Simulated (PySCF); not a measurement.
Gas-phase reaction: 2 WOF4 + 2 H2O2 = 2 WO2F2 + 4 HF + O2

Method: PySCF energies plus ideal-gas RRHO corrections (1 bar). S°(298 K) at PBE0/def2-TZVP differs from the NASA 1993 table for H2O2 (-8 J/mol/K); whether the harmonic model or the table's entry is off was not settled. † marks an energy on the PBE0/def2-TZVP geometry and frequencies; other levels use their own. CCSD(T) freezes the core. Open shells (unrestricted): O2 (multiplicity 3); the rest are closed-shell singlets. B3LYP is the form with VWN-RPA correlation. W: scalar-relativistic def2 core potential, no spin-orbit coupling. No R ln 2 is added for the mirror-image form of H2O2. WO2F2: computed as isolated molecules; such fragments, hydroxides, amides, oligomers or adducts are transient or little studied in the gas. CCSD(T) isn't extrapolated to the basis-set limit; its ΔH°(298 K) is 16.0 kJ in def2-SVP and -5.2 kJ in def2-TZVPP. The harmonic model lacks anharmonicity and excited electronic states, which grow with temperature; levels with a mode under 35 cm⁻¹ are left out. Internal rotation in H2O2 is treated as a harmonic vibration of one conformer, which makes the entropy rough. Soft modes under 120 cm⁻¹ make the harmonic entropy rough for WOF4. Warning, large T1 diagnostic: WO2F2, WOF4 (CCSD(T)/def2-TZVPP†).

ΔH° and ΔS° at 298 K: B3LYP/def2-TZVP† 20 kJ, 406 J/K; BLYP/def2-TZVP† 15 kJ, 406 J/K; CCSD(T)/def2-TZVPP† -5 kJ, 406 J/K; PBE0/def2-SVP† 100 kJ, 406 J/K; PBE0/def2-TZVP 24 kJ, 406 J/K.

Problem. With the heat capacities included, give log10 K (1 bar) at 500, 800, 1000, 2000, 2500 K from B3LYP/def2-TZVP†, BLYP/def2-TZVP†, CCSD(T)/def2-TZVPP†, PBE0/def2-SVP†, PBE0/def2-TZVP.

Solution. 
```tsv
T (K)	B3LYP/def2-TZVP†	BLYP/def2-TZVP†	CCSD(T)/def2-TZVPP†	PBE0/def2-SVP†	PBE0/def2-TZVP
500	19.2	19.7	21.8	10.8	18.8
800	20.0	20.4	21.7	14.8	19.8
1000	20.3	20.5	21.6	16.1	20.0
2000	20.4	20.6	21.1	18.3	20.3
2500	20.3	20.4	20.9	18.6	20.2
```
